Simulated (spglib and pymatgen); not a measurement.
```cif
data_Ho16Sb12
_chemical_formula_sum 'Ho16 Sb12'
_space_group_name_H-M_alt 'I-43d'
_space_group_IT_number 220
_space_group_name_Hall 'I -4bd 2c 3'
_cell_length_a 9.12271
_cell_length_b 9.12271
_cell_length_c 9.12271
_cell_angle_alpha 90.000
_cell_angle_beta 90.000
_cell_angle_gamma 90.000
loop_
_atom_site_label
_atom_site_type_symbol
_atom_site_symmetry_multiplicity
_atom_site_Wyckoff_symbol
_atom_site_fract_x
_atom_site_fract_y
_atom_site_fract_z
_atom_site_occupancy
Ho1 Ho 16 c 0.17785 0.17785 0.17785 1
Sb1 Sb 12 b 0.12500 0.50000 0.25000 1
```

Compute the powder pattern for Ag Kα radiation (λ = 0.560885 Å).

Simulated powder pattern, Ag Kα, λ = 0.560885 Å (kinematic, ideal powder, no thermal factors, no anomalous dispersion; the 30 strongest lines at most, above 1 %, up to 2θ = 30°):

| 2θ (°) | I/Imax (%) | hkl |
|---|---|---|
| 8.64 | 5.1 | (211) |
| 9.98 | 4.4 | (220) |
| 11.16 | 100 | (310) |
| 13.21 | 71 | (321) |
| 15.80 | 9.8 | (420) |
| 16.58 | 8.8 | (332) |
| 17.32 | 21 | (422) |
| 18.04 | 28 | (431)+(510) |
| 19.39 | 1.4 | (521) |
| 20.65 | 1.9 | (530) |
| 21.85 | 30 | (532)+(611) |
| 22.42 | 15 | (620) |
| 22.98 | 18 | (541) |
| 24.07 | 5.8 | (631) |
| 24.59 | 7.9 | (444) |
| 25.11 | 3.2 | (543)+(710) |
| 25.62 | 2.3 | (640) |
| 26.11 | 18 | (721)+(552) |
| 26.60 | 6.4 | (642) |
| 28.02 | 6.6 | (732)+(651) |
| 28.92 | 1.4 | (741) |
| 29.81 | 2.9 | (653) |

The structure is the DFT-relaxed one (GGA, GGA+U or r2SCAN) of Materials Project entry mp-2124. By spglib and pymatgen, symprec 0.01 Å.
